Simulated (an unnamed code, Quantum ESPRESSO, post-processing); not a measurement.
# Screening and band shifts of Hf2NO2 MXene, 1 layer, part 5 of 6

How does Hf2NO2 MXene, 1 layer respond to a gate-like field without added charge?

Quantum ESPRESSO 7.5; plane-wave DFT, RPBE, GBRV ultrasoft pseudopotentials made under PBE; geometry and cross-check by the unnamed code with PAW datasets.

So far. Step 11 (SCF with pw.x: field 0.4 V/Å): The dipole goes from -0.0000 to 0.1121 e Å, 0.2802 e Å per V/Å. Step 12 (Potential by pp.x): The slope in the vacuum is 0.400 eV/Å for an applied 0.40 V/Å, as it should be.

## Step 13: Band structure: field 0.4 V/Å

The input, f3.bands.in:

```
&control
  prefix = 'f3.bands'
  outdir = './out'
  pseudo_dir = './pseudo'
  calculation = 'bands'
  tefield = .true.
  dipfield = .true.
/
&system
  ibrav = 0
  nat = 5
  ntyp = 3
  ecutwfc = 40
  ecutrho = 200
  input_dft = 'rpbe'
  occupations = 'smearing'
  smearing = 'fd'
  degauss = 0.004
  edir = 3
  emaxpos = 0.97
  eopreg = 0.04
  eamp = 0.00777876
  nbnd = 26
/
&electrons
  conv_thr = 1e-07
  mixing_beta = 0.4
  electron_maxstep = 120
  mixing_mode = 'local-TF'
/
ATOMIC_SPECIES
  O   15.9990  o_pbe_v1.2.uspp.F.UPF
  Hf  178.4900  hf_pbe_v1.uspp.F.UPF
  N   14.0070  n_pbe_v1.2.uspp.F.UPF
CELL_PARAMETERS angstrom
  3.22963419646884 0.00000000000000 0.00000000000000
  -1.61481709823442 2.79694525907296 -0.00000000000000
  0.00000000000000 0.00000000000000 22.02460264140000
ATOMIC_POSITIONS crystal
  O   0.333333333333 0.666666666667 0.394572722355
  Hf  0.666666666667 0.333333333333 0.439247780641
  N   0.000000000000 -0.000000000000 0.500000000532
  Hf  0.333333333333 0.666666666667 0.560752203541
  O   0.666666666667 0.333333333333 0.605427292930
K_POINTS crystal_b
4
  0.0000000000 0.0000000000 0.0000000000 14
  0.5000000000 0.0000000000 0.0000000000 14
  0.3333333333 0.3333333333 0.0000000000 14
  0.0000000000 0.0000000000 0.0000000000 1
```

Launch:

```bash
cp -r out/f3.save out/f3.bands.save
cp out/f3.xml out/f3.bands.xml
OMP_NUM_THREADS=1 mpirun -n 4 pw.x -nk 4 -in f3.bands.in > f3.bands.out
```

Numbers of over 12 decimals in the logs are rounded to 6 here.

Output:

```text
[banner, memory and clock lines left out]
Program PWSCF v.7.5 starts
[citation notice left out]

[...]
bravais-lattice index     =            0
     lattice parameter (alat)  =       6.1031  a.u.
     unit-cell volume          =    1342.5856 (a.u.)^3
     number of atoms/cell      =            5
     number of atomic types    =            3
     number of electrons       =        41.00
     number of Kohn-Sham states=           26
     kinetic-energy cutoff     =      40.0000  Ry
     charge density cutoff     =     200.0000  Ry
     Exchange-correlation= RPBE
                           (   1   4  44   4   0   0   0)

[...]
PseudoPot. # 1 for O  read from file:
     ./pseudo/o_pbe_v1.2.uspp.F.UPF
     Pseudo is Ultrasoft + core correction, Zval =  6.0
     Generated by new atomic code, or converted to UPF format
     Using radial grid of  737 points,  5 beta functions with:
                l(1) =   0
                l(2) =   0
                l(3) =   1
                l(4) =   1
                l(5) =   2
     Q(r) pseudized with  8 coefficients,  rinner =    0.900   0.900   0.900
                                                       0.900   0.900

     PseudoPot. # 2 for Hf read from file:
     ./pseudo/hf_pbe_v1.uspp.F.UPF
     Pseudo is Ultrasoft + core correction, Zval = 12.0
     Generated by new atomic code, or converted to UPF format
     Using radial grid of  921 points,  8 beta functions with:
                l(1) =   0
                l(2) =   0
                l(3) =   0
                l(4) =   1
                l(5) =   1
                l(6) =   2
                l(7) =   2
                l(8) =   3
     Q(r) pseudized with  6 coefficients,  rinner =    1.200   1.200   1.200
                                                       1.200   1.200   1.200
                                                       1.200

     PseudoPot. # 3 for N  read from file:
     ./pseudo/n_pbe_v1.2.uspp.F.UPF
     Pseudo is Ultrasoft + core correction, Zval =  5.0
     Generated by new atomic code, or converted to UPF format
     Using radial grid of  729 points,  4 beta functions with:
                l(1) =   0
                l(2) =   0
                l(3) =   1
                l(4) =   1
     Q(r) pseudized with  8 coefficients,  rinner =    0.900   0.900   0.900

     atomic species   valence    mass     pseudopotential
     O                 6.00    15.99900     O ( 1.00)
     Hf               12.00   178.49000     Hf( 1.00)
     N                 5.00    14.00700     N ( 1.00)

     No symmetry found

[...]
number of k points=    43  Fermi-Dirac smearing, width (Ry)=  0.0040
[...]
Dense  grid:    64081 G-vectors     FFT dimensions: (  27,  27, 192)

     Smooth grid:    46019 G-vectors     FFT dimensions: (  25,  25, 180)

     Check: negative core charge=   -0.000017

     The potential is recalculated from file :
     ./out/f3.bands.save/charge-density

     negative rho (up, down):  2.254E-01 0.000E+00

     Adding external electric field

     Computed dipole along edir(3) :
        Dipole                0.2117 Ry au,          0.5382 Debye
        Dipole field          0.0020 Ry au,

        E field amplitude [Ha a.u.]:  7.7788E-03
        Potential amp.        0.4632 Ry
        Total length         39.9556 bohr

     Starting wfcs are   38 randomized atomic wfcs

     Band Structure Calculation
     Davidson diagonalization with overlap

     ethr =  2.44E-10,  avg # of iterations = 40.2

     End of band structure calculation

          k = 0.0000 0.0000 0.0000 (  5735 PWs)   bands (ev):

   -61.7307 -61.6930 -30.7145 -30.3334 -30.1698 -30.1698 -30.1208 -30.1208
   -18.3429 -18.0765 -14.3245  -6.0141  -4.9806  -4.9806  -4.1675  -4.1675
    -4.1032  -2.2560  -1.8220  -1.8220   2.3000   2.3000   2.3436   2.9289
     3.7961   4.1657

          k = 0.0357 0.0206 0.0000 (  5705 PWs)   bands (ev):

   -61.7302 -61.6926 -30.7115 -30.3352 -30.1770 -30.1719 -30.1301 -30.1221
   -18.3305 -18.0691 -14.3289  -6.0057  -4.9805  -4.9669  -4.1949  -4.1592
    -4.0789  -2.2225  -1.9084  -1.8522   2.2736   2.3438   2.3733   2.9536
     3.8190   4.1747

[...]
```

Band numbers count within the set of bands kept for display. Electronic bands along the path, in eV, zero at the Fermi level; # counts the bands kept:

```
  point     #6     #7     #8     #9    #10   #11   #12   #13
      Γ  -5.76  -3.91  -3.48  -3.48   0.65  0.65  0.69  1.28
halfway  -5.55  -4.75  -4.22  -3.81  -0.34  1.62  2.00  2.47
      M  -5.16  -4.99  -4.23  -4.11  -0.80  1.99  3.00  3.61
halfway  -5.32  -4.96  -4.66  -4.13  -0.01  2.21  2.42  2.57
      K  -5.21  -5.16  -4.56  -4.46   1.09  1.64  1.68  2.89
halfway  -5.44  -4.75  -4.55  -3.88   0.18  0.93  2.46  2.78
      Γ  -5.76  -3.91  -3.48  -3.48   0.65  0.65  0.69  1.28
```

Upper empty bands that drop with the field can be states of the vacuum, held by the sawtooth; they depend on the cell's width.

## Step 14: Density by pp.x

The density shows how far the electrons spill into the vacuum.

The input, f0.rho.in:

```
&inputpp
  prefix = 'f0'
  outdir = './out'
  filplot = 'f0.rho.dat'
  plot_num = 0
/
```

Launch:

```bash
OMP_NUM_THREADS=1 mpirun -n 4 pp.x -in f0.rho.in > f0.rho.out
```

Output:

```text
[banner, memory and clock lines left out]
Program POST-PROC v.7.5 starts

          URL

     ./out/f0.save/

     IMPORTANT: XC functional enforced from input :
     Exchange-correlation= RPBE
                           (   1   4  44   4   0   0   0)
     Any further DFT definition will be discarded
     Please, verify this is what you really want

     Check: negative core charge=   -0.000017

     negative rho (up, down):  2.254E-01 0.000E+00

     Adding external electric field

     Computed dipole along edir(3) :
        Dipole               -0.0000 Ry au,         -0.0001 Debye
        Dipole field         -0.0000 Ry au,

        Potential amp.        0.0000 Ry
        Total length         39.9556 bohr

     Calling punch_plot, plot_num =   0
     Writing data to file  f0.rho.dat
     Message from routine chdens:
     namelist plot not found or invalid, exiting

Note: The following floating-point exceptions are signalling: IEEE_UNDERFLOW_FLAG
Note: The following floating-point exceptions are signalling: IEEE_UNDERFLOW_FLAG
Note: The following floating-point exceptions are signalling: IEEE_UNDERFLOW_FLAG
Note: The following floating-point exceptions are signalling: IEEE_UNDERFLOW_FLAG
```

This step gave:

* electrons by integration: 41.00 e

The valence density, planar mean oscillates, so the rows of the table below give means over windows of 1 Å about each position, cut where the curve ends. Its maxima inside the range that stand out by 2 % of the span (Å: e/Å³): 9.4: 1.01, 9.9: 0.924, 11.0: 0.670, 12.2: 0.924, 12.6: 1.01. Its minima: 9.8: 0.887, 10.4: 0.516, 11.6: 0.516, 12.3: 0.887.

Mean over planes. The valence density, planar mean by z; means over each step:

z (Å), valence density, planar mean (e/Å³) and a bar:
```
        5       0.00 
        6       0.00 
        7       0.01 
        8       0.25 ########
        9       0.91 ##############################
       10       0.79 ##########################
       11       0.61 ####################
       12       0.78 ##########################
       13       0.92 ##############################
       14       0.26 #########
       15       0.01 
       16       0.00 
       17       0.00
```

Valence density in the ca plane at fractional y = 0.333, with atoms of Hf and O within 0.2 Å of it. It is the smooth field of the valence electrons, not physical close to the nuclei.

Ten steps, logarithmic in the rise over the least value, from '0' (-1.3 e/Å³) to '9' (6.6 e/Å³), each cell a mean:
```
66666666666666666667876666666777666666666666
66666666666666666678898666667898766666666666
66666666666666666679088666667999766666666666
66666666666666666678897666666888766666666666
66666666666666666667776666666676666666666666
66666666666666666666666666666666666666666666
66666666666666666666666666666666666666666666
66666666666666666666666666666666666666666666
```
Columns run along c (16.0 Å, from fractional 0.11 to 0.83 of the cell), rows up along a (3.2 Å). Atoms in or near the plane, at fractional coordinates: Hf at (0.44, 0.67), O at (0.61, 0.67).

The density integrates to 41.000 electrons, as the 41 of the input ask.

## Step 15: Valence density

The input, f2.rho.in:

```
&inputpp
  prefix = 'f2'
  outdir = './out'
  filplot = 'f2.rho.dat'
  plot_num = 0
/
```

Launch:

```bash
OMP_NUM_THREADS=1 mpirun -n 4 pp.x -in f2.rho.in > f2.rho.out
```

## Step 16: Charge moved by a field of 0.2 V/Å

Read from the output:

```
largest charge moved across a plane : 0.001107 e/Å²
dipole step                         : -1.122 eV
```

The planar mean oscillates, so the rows of the table below give means over windows of 1 Å about each position, cut where the curve ends. Its maxima inside the range that stand out by 2 % of the span (Å: e/Å³): 8.0: 7.1e-4, 8.8: 4.3e-4, 10.4: 1.7e-4, 12.5: 1.6e-5, 13.4: -3.3e-4. Its minima: 8.6: 3.2e-4, 9.5: -1.7e-5, 11.6: -1.7e-4, 13.2: -4.2e-4, 14.0: -7.2e-4.

The planar mean by z; means over each step:

z (Å), planar mean (e/Å³) and a bar from the least value:
```
        3    0.00000 ###############
        4    0.00000 ###############
        5    0.00000 ###############
        6    0.00002 ################
        7    0.00018 ####################
        8    0.00057 ##############################
        9    0.00024 #####################
       10    0.00006 ################
       11    0.00000 ###############
       12   -0.00006 #############
       13   -0.00024 #########
       14   -0.00057 
       15   -0.00018 ##########
       16   -0.00002 ##############
       17    0.00000 ###############
       18    0.00000 ###############
       19    0.00000 ###############
```

The running integral, electrons below z by z:

```
z (Å)  running integral, electrons below z (e/Å²)
  3.5                                      4.6e-8
  4.0                                      1.2e-7
  4.5                                      3.3e-7
  5.0                                      9.6e-7
  5.5                                      2.9e-6
  6.0                                      8.9e-6
  6.5                                      2.8e-5
  7.0                                      8.3e-5
  7.5                                      2.3e-4
  8.0                                      5.3e-4
  8.5                                      8.0e-4
  9.0                                      9.8e-4
  9.5                                     0.00102
 10.0                                     0.00102
 10.5                                     0.00108
 11.0                                     0.00111
 11.5                                     0.00107
 12.0                                     0.00101
 12.5                                     0.00102
 13.0                                      9.5e-4
 13.5                                      7.6e-4
 14.0                                      4.5e-4
 14.5                                      1.8e-4
 15.0                                      6.3e-5
 15.5                                      2.0e-5
 16.0                                      5.9e-6
 16.5                                      1.8e-6
 17.0                                      5.3e-7
 17.5                                      1.7e-7
 18.0                                      5.2e-8
```

## Step 17: Polarisability from the dipole between 0 and 0.1 V/A

This step gave:

| Quantity | Value |
| --- | --- |
| change of slope in the vacuum | 0.10000 eV/Å |
| polarisability a cell | 4.041 Å³ |
| sheet polarisability 4πα/A | 5.622 Å |

Change of the potential energy, second field less first against z:

```
z (Å)  change of the potential energy, second field less first (eV)
    0                                                        -0.409
    1                                                        -0.719
    2                                                        -0.619
    3                                                        -0.519
    4                                                        -0.419
    5                                                        -0.319
    6                                                        -0.219
    7                                                        -0.122
    8                                                       -0.0427
    9                                                       -0.0113
   10                                                      -0.00314
   11                                                        3.5e-6
   12                                                       0.00335
   13                                                        0.0121
   14                                                        0.0429
   15                                                         0.122
   16                                                         0.219
   17                                                         0.319
   18                                                         0.419
   19                                                         0.519
   20                                                         0.619
   21                                                         0.719
```

## Step 18: Dipole against field

The dipole along the normal, dipole moment by applied field:

```
applied field (V/Å)  dipole along the normal, dipole moment (e·Å)
              0.000                                       -2.1e-5
              0.100                                        0.0280
              0.200                                        0.0560
              0.400                                         0.112
```

## Step 19: The same in the unnamed code: field 0.1 V/Å

As a check, the same structure is run in the unnamed code.

Level of this step: plane-wave DFT, PBE, unnamed-code PAW (unnamed code).

The input, input.yaml:

```yaml
crystal:
  lattice:
    - [3.2296341965, 0.0, 0.0]
    - [-1.6148170982, 2.7969452591, 0.0]
    - [0.0, 0.0, 22.0246026414]
  atoms:
    - { symbol: O, position: [0.3333333333, 0.6666666667, 0.3945727224] }
    - { symbol: Hf, position: [0.6666666667, 0.3333333333, 0.4392477806] }
    - { symbol: "N", position: [0.0, 0.0, 0.5000000005] }
    - { symbol: Hf, position: [0.3333333333, 0.6666666667, 0.5607522035] }
    - { symbol: O, position: [0.6666666667, 0.3333333333, 0.6054272929] }
kpoints:
  mp_grid: { grid: [12, 12, 1] }
hamiltonian:
  xc: pbe
scf:
  occupations: { method: fermi_dirac, width: 0.054 }
  convergence: { dr2_threshold: 1.0e-09 }
efield:
  axis: 3
  dipole_correction: true
  ramp_position: 0.97
  ramp_width: 0.04
  amplitude: 0.1
output:
  write_potential: true
  write_density: true
  volumetric_format: npy
```

Launch:

```bash
dft run input.yaml --threads 4 --pin off --max-ram 8192MiB --backend cpu --events-out ev --progress --plain --runs-dir out
```

Output:

```text
[...]
Crystal: 5 atoms, lattice volume = 198.951 Å³
Basis set: ecut = 420 eV, 3985 PW (Γ)
Bands: 42, of which v1, the nominal top of the filled ones, is band 35 counted from 1 (34 counted from 0)
Symmetry: 6 space group operations
k-points: 19 of 144 (time reversal used)
[...]
SCF iter   1: F=—  HF=-32975.067189 eV  |F-HF|=—  |Δ(HF+E_count)|=         —  Δρ=9.62e-2  dr2=2.15e1  ethr=3.10e-3  p=0.033 e·Å  D=2.98e-2 V/Å  ΔV_dip=-0.66 eV  dr2_dipole=2.90e-4  V_vac-E_F(+/−)=7.19/5.87 eV  ⟨swp⟩=8.0  Hψ=3513  notcnv=0  defer=2
[...]
SCF iter  14: F=-32969.261095 eV  HF=-32969.261095 eV  |F-HF|=5.82e-11  |Δ(HF+E_count)|=  4.37e-11  Δρ=1.51e-7  dr2=1.63e-10  ethr=1.45e-12  p=0.028 e·Å  D=2.55e-2 V/Å  ΔV_dip=-0.56 eV  dr2_dipole=3.31e-11  V_vac-E_F(+/−)=5.19/3.77 eV  ⟨swp⟩=3.0  Hψ=1605  notcnv=0
SCF 1 converged in 14 iterations: F = -32969.261095 eV  dr2 = 1.63e-10
[...]
SCF converged after 14 iterations
Free energy (F): -32969.261095 eV
[...]
Internal energy: -32969.239512 eV  (E = F + TS)
E sigma→0 (E₀):  -32969.250304 eV
Entropy (-TS):   -0.021583 eV (-4.317 meV/atom)
Fermi energy:    2.620776 eV
Dipole field:    D = 0.025456 V/Å  (p = 0.027988 e·Å, saw-weighted, corrected)
Work function:   not extracted (applied field tilts the vacuum); planar V_es + V_field profile in the machine report
[...]
--- Band table (eV; the first three rows and the last of 19) ---
  k-point 0: bands = [... 31 lower, -1.1808, -0.7307, -0.7307, 3.2417, 3.2417, 3.3206, 4.9051, 5.0923, ... 3 higher]
  k-point 1: bands = [... 31 lower, -1.1928, -1.0090, -0.8921, 3.0653, 3.4711, 3.5067, 4.9483, 5.1481, ... 3 higher]
  k-point 2: bands = [... 31 lower, -2.0292, -1.2323, -0.8724, 2.6432, 3.8748, 3.9960, 5.1896, 5.3906, ... 3 higher]
  k-point 18: bands = [... 31 lower, -2.5029, -1.8565, -1.8328, 3.6959, 4.2586, 4.2689, 5.4831, 6.0972, ... 3 higher]
```

Run time: 6.1 s. Hardware: 4 threads; peak memory 0.56 GiB.

Numbers from this step:

- free energy: -32969.2611 eV
- energy at zero smearing: -32969.2503 eV
- smearing term TS: 0.02158 eV
- Fermi energy: 2.621 eV
- dipole along the normal: 0.02799 e·Å

At 0.1 V/Å the unnamed code's dipole is 0.0280 e Å against 0.0280 from pw.x, under another functional.

## Step 20: Cross-check with the unnamed code: field -0.1 V/Å

input.yaml is the input of step 19 with these lines changed:

```diff
@@ -23,3 +23,3 @@
   ramp_width: 0.04
-  amplitude: 0.1
+  amplitude: -0.1
 output:
```

Output:

```text
[...]
Crystal: 5 atoms, lattice volume = 198.951 Å³
Basis set: ecut = 420 eV, 3985 PW (Γ)
Bands: 42, of which v1, the nominal top of the filled ones, is band 35 counted from 1 (34 counted from 0)
Symmetry: 6 space group operations
k-points: 19 of 144 (time reversal used)
[...]
k-point 0: bands = [... 31 lower, -1.2136, -0.7635, -0.7635, 3.2088, 3.2088, 3.2877, 4.8723, 5.0595, ... 3 higher]
  k-point 1: bands = [... 31 lower, -1.2256, -1.0418, -0.9249, 3.0324, 3.4383, 3.4738, 4.9155, 5.1153, ... 3 higher]
  k-point 2: bands = [... 31 lower, -2.0620, -1.2652, -0.9052, 2.6104, 3.8420, 3.9632, 5.1568, 5.3578, ... 3 higher]
  k-point 18: bands = [... 31 lower, -2.5358, -1.8893, -1.8656, 3.6631, 4.2257, 4.2360, 5.4503, 6.0644, ... 3 higher]
[key lines of the parts left out:]
SCF converged after 13 iterations
Free energy (F): -32969.261095 eV
Fermi energy:    2.587944 eV
Dipole field:    D = -0.025450 V/Å  (p = -0.027982 e·Å, saw-weighted, corrected)
```

Wall time 5.9 s (4 threads); peak memory 0.56 GiB; 22 s of CPU time.

Numbers from this step:

```
Fermi energy            : 2.588 eV
dipole along the normal : -0.02798 e·Å
```

## Step 21: Dipole against field, the unnamed code

Table of dipole along the normal, dipole moment by applied field:

```
applied field (V/Å)  dipole along the normal, dipole moment (e·Å)
            -0.1000                                       -0.0280
             0.0000                                       -1.2e-6
             0.1000                                        0.0280
```

(Continued in part 6 of 6.)

[Logs are printed without paths, hosts, clocks, repeated set-up lines and the standing remarks that a program may print on its own settings, such as how far it seeks lower states.]

[Hosts, paths, dates, database ids (printed as entryN), source tags and the programs' standing remarks are cut or masked in the printed files.]

[Maps of the electrostatic potential energy from the unnamed code leave out the sawtooth potential of an applied field or a dipole correction, so their vacuum need not be flat; planar profiles and work functions include it.]
